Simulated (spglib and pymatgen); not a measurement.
La3Si2Rh3 in Pnma

```cif
data_La12Rh12Si8
_chemical_formula_sum 'La12 Si8 Rh12'
_space_group_name_H-M_alt 'Pnma'
_space_group_IT_number 62
_space_group_name_Hall '-P 2ac 2n'
_cell_length_a 7.84560
_cell_length_b 14.97295
_cell_length_c 5.92116
_cell_angle_alpha 90.000
_cell_angle_beta 90.000
_cell_angle_gamma 90.000
loop_
_atom_site_label
_atom_site_type_symbol
_atom_site_symmetry_multiplicity
_atom_site_Wyckoff_symbol
_atom_site_fract_x
_atom_site_fract_y
_atom_site_fract_z
_atom_site_occupancy
La1 La 8 d 0.02473 0.60760 0.14991 1
La2 La 4 c 0.34203 0.25000 0.12164 1
Si1 Si 8 d 0.13328 0.09346 0.36039 1
Rh1 Rh 8 d 0.34529 0.03795 0.10430 1
Rh2 Rh 4 c 0.18110 0.25000 0.54392 1
```

Problem. Decompose the zone-centre vibrations into irreducible representations and say which are IR or Raman active.

Solution. Point group mmm, 32 atoms in the primitive cell, 96 modes. Γ = 13Ag + 11B1g + 13B2g + 11B3g + 11Au + 13B1u + 11B2u + 13B3u. Acoustic: B1u + B2u + B3u. IR active: 12B1u + 10B2u + 12B3u. Raman active: 13Ag + 11B1g + 13B2g + 11B3g. Silent: 11Au. (Labels as in phonopy's character tables, standard setting.)

Structure: Materials Project mp-601852, relaxed with DFT. By spglib and pymatgen, symprec 0.01 Å.
